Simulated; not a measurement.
Time series of an NVE run of LiF (rock salt), cell Li32F32, started from the crystal, held near 5 GPa [in the run: it stayed crystalline; density 2.65 g/cm³]. Level of theory: PBE (plane waves, PAW). Free energies are counted from the first row's. On the run's last frame a denser k-mesh moved the forces by 0.004 eV/Å rms, the static pressure by -0.19 GPa and the free energy by -3 meV/atom, which is about how far such values are converged.

| t (fs) | F − F0 (eV) | E_kin (eV) | P (GPa) | gap at the supercell's Γ (eV) |
|---|---|---|---|---|
| 0.0 | 0.000 | 2.551 | 5.12 | 8.77 |
| 67.5 | -0.084 | 2.635 | 5.03 | 8.49 |
| 135.0 | -0.003 | 2.555 | 5.04 | 8.48 |
| 202.5 | -0.160 | 2.711 | 5.05 | 8.70 |
| 270.0 | 0.149 | 2.403 | 5.29 | 8.72 |
| 337.5 | -0.219 | 2.770 | 5.04 | 8.77 |
| 405.0 | 0.149 | 2.403 | 5.23 | 8.75 |
| 472.5 | 0.165 | 2.386 | 5.23 | 8.80 |
| 540.0 | -0.037 | 2.589 | 5.16 | 8.74 |
| 607.5 | 0.048 | 2.504 | 5.17 | 8.77 |
| 675.0 | 0.309 | 2.243 | 5.49 | 8.77 |
| 742.5 | 0.001 | 2.551 | 5.00 | 8.72 |
| 810.0 | -0.208 | 2.760 | 5.04 | 8.81 |
| 877.5 | 0.275 | 2.277 | 5.22 | 8.62 |
| 945.0 | 0.332 | 2.219 | 5.21 | 8.75 |
| 1012.5 | -0.047 | 2.598 | 5.14 | 8.71 |
| 1080.0 | 0.269 | 2.283 | 5.37 | 8.72 |
| 1147.5 | -0.142 | 2.692 | 5.13 | 8.85 |
| 1215.0 | 0.294 | 2.258 | 5.14 | 8.63 |
| 1282.5 | -0.016 | 2.567 | 5.14 | 8.75 |
| 1350.0 | 0.242 | 2.310 | 5.18 | 8.71 |
| 1417.5 | 0.129 | 2.424 | 4.99 | 8.61 |
| 1485.0 | 0.086 | 2.466 | 5.17 | 8.75 |
| 1552.5 | 0.107 | 2.444 | 5.00 | 8.68 |
| 1620.0 | 0.215 | 2.337 | 5.00 | 8.73 |
| 1687.5 | -0.001 | 2.552 | 4.97 | 8.64 |
| 1755.0 | 0.183 | 2.368 | 5.12 | 8.47 |
| 1822.5 | 0.311 | 2.241 | 5.11 | 8.46 |
| 1890.0 | -0.094 | 2.643 | 5.01 | 8.65 |
| 1957.5 | -0.073 | 2.624 | 4.99 | 8.66 |
| 2025.0 | 0.245 | 2.307 | 5.11 | 8.53 |
| 2092.5 | 0.022 | 2.530 | 4.67 | 8.65 |
| 2160.0 | 0.001 | 2.551 | 5.06 | 8.69 |
| 2227.5 | 0.174 | 2.377 | 5.22 | 8.70 |
| 2295.0 | 0.213 | 2.339 | 5.36 | 8.78 |
| 2362.5 | -0.049 | 2.599 | 5.01 | 8.77 |
| 2430.0 | -0.427 | 2.977 | 4.88 | 8.82 |
| 2497.5 | 0.352 | 2.200 | 5.22 | 8.59 |
| 2565.0 | 0.230 | 2.321 | 5.14 | 8.72 |
| 2632.5 | -0.094 | 2.644 | 5.09 | 8.74 |
| 2700.0 | 0.139 | 2.412 | 5.08 | 8.71 |
| 2767.5 | 0.107 | 2.445 | 5.15 | 8.67 |
| 2835.0 | -0.245 | 2.795 | 5.10 | 8.79 |
| 2902.5 | 0.329 | 2.223 | 5.39 | 8.71 |
| 2970.0 | 0.321 | 2.230 | 5.31 | 8.70 |
| 3037.5 | 0.117 | 2.434 | 5.24 | 8.74 |
| 3105.0 | -0.092 | 2.643 | 5.08 | 8.73 |
| 3172.5 | 0.244 | 2.307 | 5.39 | 8.62 |
| 3240.0 | 0.033 | 2.517 | 5.34 | 8.65 |
| 3307.5 | -0.086 | 2.637 | 5.09 | 8.78 |
| 3375.0 | 0.136 | 2.415 | 5.12 | 8.71 |
| 3442.5 | 0.503 | 2.050 | 5.35 | 8.54 |
| 3510.0 | -0.086 | 2.636 | 5.15 | 8.77 |
| 3577.5 | 0.006 | 2.546 | 4.96 | 8.53 |
| 3645.0 | 0.009 | 2.542 | 4.98 | 8.68 |
| 3712.5 | 0.393 | 2.159 | 5.43 | 8.69 |
| 3780.0 | 0.253 | 2.298 | 5.37 | 8.76 |
| 3847.5 | 0.034 | 2.517 | 5.12 | 8.81 |
| 3915.0 | 0.228 | 2.323 | 5.23 | 8.70 |
| 3982.5 | -0.032 | 2.582 | 5.25 | 8.70 |
| 4050.0 | -0.188 | 2.738 | 4.95 | 8.72 |
| 4117.5 | 0.018 | 2.533 | 5.37 | 8.83 |
| 4185.0 | -0.032 | 2.583 | 5.02 | 8.82 |
| 4252.5 | 0.289 | 2.263 | 5.54 | 8.81 |
| 4320.0 | 0.179 | 2.373 | 5.24 | 8.82 |
| 4387.5 | 0.199 | 2.352 | 5.40 | 8.83 |
| 4455.0 | -0.014 | 2.564 | 5.15 | 8.77 |

Question: Estimate the mean temperature and pressure of the run and judge its energy conservation.

Answer: With 3N − 3 = 189 degrees of freedom, T = 2⟨E_kin⟩/((3N − 3)k_B) = 303 K over all steps; mean pressure 5.16 ± 0.02 GPa; F + E_kin drifts by 0.00 meV/atom per ps, negligible against the kinetic energy of 39 meV/atom. The gap at the supercell's Γ point averages 8.71 eV.
